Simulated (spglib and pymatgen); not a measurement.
```cif
data_Pt4Tm4
_chemical_formula_sum 'Tm4 Pt4'
_space_group_name_H-M_alt 'Pnma'
_space_group_IT_number 62
_space_group_name_Hall '-P 2ac 2n'
_cell_length_a 6.84746
_cell_length_b 4.47968
_cell_length_c 5.46631
_cell_angle_alpha 90.000
_cell_angle_beta 90.000
_cell_angle_gamma 90.000
loop_
_atom_site_label
_atom_site_type_symbol
_atom_site_symmetry_multiplicity
_atom_site_Wyckoff_symbol
_atom_site_fract_x
_atom_site_fract_y
_atom_site_fract_z
_atom_site_occupancy
Tm1 Tm 4 c 0.18192 0.25000 0.14139 1
Pt1 Pt 4 c 0.04336 0.25000 0.65652 1
```

How many optical modes are there at Γ, of which symmetry, and which show in IR and Raman spectra?

Point group mmm, 8 atoms in the primitive cell, 24 modes. Γ = 4Ag + 2B1g + 4B2g + 2B3g + 2Au + 4B1u + 2B2u + 4B3u. Acoustic: B1u + B2u + B3u. IR active: 3B1u + B2u + 3B3u. Raman active: 4Ag + 2B1g + 4B2g + 2B3g. Silent: 2Au. (Labels as in phonopy's character tables, standard setting.)

Which tensor components does the point group allow?


```
Quantity                                                                                Value
------------------------  -------------------------------------------------------------------
Point group                                                                               mmm
Centre of inversion                                                                       yes
Chiral (Sohncke) group                                                                     no
Spontaneous polarisation                                                            forbidden
Dielectric tensor                                       3 independent; non-zero ε11, ε22, ε33
Piezoelectric tensor                                                                 all zero
Elastic tensor            9 independent; non-zero C11, C12, C13, C22, C23, C33, C44, C55, C66
```

(Cartesian frame: a along x, b in the xy plane; Voigt indices.)

Coordinates from mp-1025409 of the Materials Project (computed, not measured). Worked out with spglib and pymatgen to 0.01 Å.
